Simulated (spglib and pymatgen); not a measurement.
Simulated powder pattern, Cu Kα1, λ = 1.54056 Å (kinematic, ideal powder, no thermal factors, no anomalous dispersion; the 14 strongest lines at most, above 1 %, up to 2θ = 90°):

| 2θ (°) | I/Imax (%) |
|---|---|
| 17.47 | 64 |
| 18.20 | 17 |
| 26.86 | 100 |
| 28.55 | 82 |
| 33.99 | 56 |
| 34.10 | 61 |
| 38.93 | 16 |
| 42.16 | 25 |
| 44.71 | 17 |
| 50.18 | 14 |
| 52.04 | 25 |
| 52.33 | 24 |
| 54.21 | 22 |
| 60.75 | 19 |

Question: Which structure gives this pattern?
A) NaZnSO4F, C2/c (No. 15), a = 6.8275 Å, b = 8.6854 Å, c = 7.2457 Å, α = γ = 90.00°, β = 113.77°
B) NaMgSO4F, C2/c (No. 15), a = 6.7726 Å, b = 8.6429 Å, c = 7.1866 Å, α = γ = 90.00°, β = 113.94°
C) NaCuSO4F, C2/c (No. 15), a = 7.1938 Å, b = 8.5721 Å, c = 6.9552 Å, α = γ = 90.00°, β = 109.50°

Answer: A, NaZnSO4F, C2/c (No. 15), a = 6.8275 Å, b = 8.6854 Å, c = 7.2457 Å, α = γ = 90.00°, β = 113.77°

Other candidates: NaCuSO4F, DFT-relaxed, Materials Project mp-1189612; NaMgSO4F, DFT-relaxed, Materials Project mp-864766.

Coordinates from mp-1189154 of the Materials Project (computed, not measured). Worked out with spglib and pymatgen to 0.01 Å.
